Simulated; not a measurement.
H4Si2, SMILES `[SiH2]=[SiH2]` (charge 0, multiplicity 1).

Computed with frozen-core fic-MRCISD+Q@CASSCF(12e,12o)/cc-pVTZ // B3LYP-D3(BJ)/def2-TZVP.

Input for the program:
```yaml
crystal:
  periodic: [false, false, false]
  atoms:
    - { symbol: Si, position_ang: [-1.067366, 0.002683, 0.164503] }
    - { symbol: Si, position_ang: [1.067367, -0.002684, -0.164487] }
    - { symbol: H, position_ang: [-1.84591, -1.219007, -0.132878] }
    - { symbol: H, position_ang: [-1.834372, 1.239544, -0.098114] }
    - { symbol: H, position_ang: [1.834371, -1.239548, 0.098107] }
    - { symbol: H, position_ang: [1.845909, 1.219012, 0.132867] }
basis:
  gaussian: { orbitals: cc-pVTZ }
correlation:
  method: fic_mrcisd_q
  active_space:
    window: { electrons: 12, orbitals: 12 }
    shells:
      - { species: H, l: s, shell: 1 }
      - { species: Si, l: p, shell: 3 }
      - { species: Si, l: s, shell: 3 }
```

Output:

```
Functional definition: HF
1572 factors; integrals over basis functions are off by at most 1.6e-7 eV
mean field evaluation 1: about -15785.4395 eV, gradient 1.2e1 eV
mean field evaluation 2: about -15785.4446 eV, gradient 1.2e1 eV
mean field evaluation 4: about -15786.3925 eV, gradient 4.8e-1 eV
mean field evaluation 8: about -15786.3940 eV, gradient 6.7e-4 eV
mean field -15786.39404981 eV, -580.1392809281 hartree, gradient 6.3e-6 eV, S^2 0.000000; 0 other end points of the search recorded, 0 dependent functions left out; unrestricted orbitals would lower it
reference -15786.39404981 eV, -580.1392809281 hartree; 16, 16 occupied and 108, 108 virtual orbitals, 1572 factors
state -15789.16733729 eV, -580.2411973633 hartree
contracted CI cycle   1: correlation 0.00000000 eV, 0.0000000000 hartree, residual 1.87e1 eV
contracted CI cycle   2: correlation -4.68253438 eV, -0.1720799646 hartree, residual 4.17e0 eV
contracted CI cycle   3: correlation -4.92053521 eV, -0.1808263336 hartree, residual 1.04e0 eV
contracted CI cycle   4: correlation -4.93411649 eV, -0.1813254366 hartree, residual 2.56e-1 eV
contracted CI cycle   5: correlation -4.93494596 eV, -0.1813559191 hartree, residual 6.82e-2 eV
contracted CI cycle   6: correlation -4.93500288 eV, -0.1813580108 hartree, residual 1.77e-2 eV
contracted CI cycle   7: correlation -4.93500682 eV, -0.1813581554 hartree, residual 5.08e-3 eV
contracted CI cycle   8: correlation -4.93500713 eV, -0.1813581670 hartree, residual 1.45e-3 eV
state -15789.16733729 eV, -580.2411973633 hartree; corrected -15794.56489453 eV, -580.4395539335 hartree
Total energy: -15794.56489453 eV, -580.4395539335 hartree
Checks for a lower state left out: starts, orbital_swaps
```
